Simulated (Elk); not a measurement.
# Several settings converged on BeTe (F-43m, 2 atoms in the cell)

```yaml
crystal:
  lattice:
    - [0.00000, 2.80092, 2.80092]
    - [2.80092, 0.00000, 2.80092]
    - [2.80092, 2.80092, 0.00000]
  atoms:
    - { symbol: Be, position: [0.00000, 0.00000, 0.00000] }
    - { symbol: Te, position: [0.25000, 0.25000, 0.25000] }
```

Base method: PBE, all-electron FP-LAPW, Elk's shipped species files, APW+lo basis with extra local orbitals (Elk).

Base settings: xctype = 20; rgkmax = 7.5; swidth = 0.00183747 Ha; ngridk = 3 3 3; tforce = true; gmaxvr = 18 1/bohr; lmaxapw = 10; lmaxo = 8; nxlo = 2; lorbcnd = true.

**The setting gmaxvr**

The mesh stays at the base's, so the ladder's end is converged at best in this setting alone.

| gmaxvr | free energy less the last step's (meV/atom) |
|---|---|
| 8 1/bohr | -5.77 |
| 10 1/bohr | 0.93 |
| 12 1/bohr | 0.37 |
| 14 1/bohr | 0.32 |
| 16 1/bohr | 0.25 |
| 18 1/bohr | 0.18 |
| 20 1/bohr | 0.09 |
| 24 1/bohr | 0.00 |

Coarsest gmaxvr that holds the free energy within 1 meV/atom of the last step, with all finer ones: 10 1/bohr; the step before is off by 5.8 meV/atom.

**The setting lmaxo**

Moved along: lmaxi.

The mesh stays at the base's, so the ladder's end is converged at best in this setting alone.

```csv
lmaxo,free energy less the last step's (meV/atom)
3,14.31
4,1.87
5,0.00
7,-0.20
8,0.00
```

Coarsest lmaxo that holds the free energy within 0.5 meV/atom of the last step, with all finer ones: 5; the step before is off by 1.9 meV/atom.

On the base run: the starting cell has typed, rounded lattice constants, without a prior relaxation at this level. Its lattice was rescaled by up to half a per cent. Values depend on the basis (sphere radii, cutoffs, local orbitals), which need not be converged.
